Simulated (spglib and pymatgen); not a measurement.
```cif
data_Ge4Lu2Mn4
_chemical_formula_sum 'Lu2 Mn4 Ge4'
_space_group_name_H-M_alt 'I4/mmm'
_space_group_IT_number 139
_space_group_name_Hall '-I 4 2'
_cell_length_a 4.01603
_cell_length_b 4.01603
_cell_length_c 10.85092
_cell_angle_alpha 90.000
_cell_angle_beta 90.000
_cell_angle_gamma 90.000
loop_
_atom_site_label
_atom_site_type_symbol
_atom_site_symmetry_multiplicity
_atom_site_Wyckoff_symbol
_atom_site_fract_x
_atom_site_fract_y
_atom_site_fract_z
_atom_site_occupancy
Lu1 Lu 2 a 0.00000 0.00000 0.00000 1
Mn1 Mn 4 d 0.00000 0.50000 0.25000 1
Ge1 Ge 4 e 0.00000 0.00000 0.38762 1
```

Problem. Do the factor-group analysis of the Γ-point phonons.

Solution. Point group 4/mmm, 5 atoms in the primitive cell, 15 modes. Γ = A1g + B1g + 2Eg + 3A2u + 3Eu. Acoustic: A2u + Eu. IR active: 2A2u + 2Eu. Raman active: A1g + B1g + 2Eg. Silent: none. (Labels as in phonopy's character tables, standard setting.)

Problem. Can this crystal be polar, piezoelectric or chiral, and how many independent tensor components has it?

Solution. 
```
Quantity                                                                                Value
------------------------  -------------------------------------------------------------------
Point group                                                                             4/mmm
Centre of inversion                                                                       yes
Chiral (Sohncke) group                                                                     no
Spontaneous polarisation                                                            forbidden
Dielectric tensor                                       2 independent; non-zero ε11, ε22, ε33
Piezoelectric tensor                                                                 all zero
Elastic tensor            6 independent; non-zero C11, C12, C13, C22, C23, C33, C44, C55, C66
```

(Cartesian frame: a along x, b in the xy plane; Voigt indices.)

The structure is the DFT-relaxed one (GGA, GGA+U or r2SCAN) of Materials Project entry mp-13405. Worked out with spglib and pymatgen to 0.01 Å.
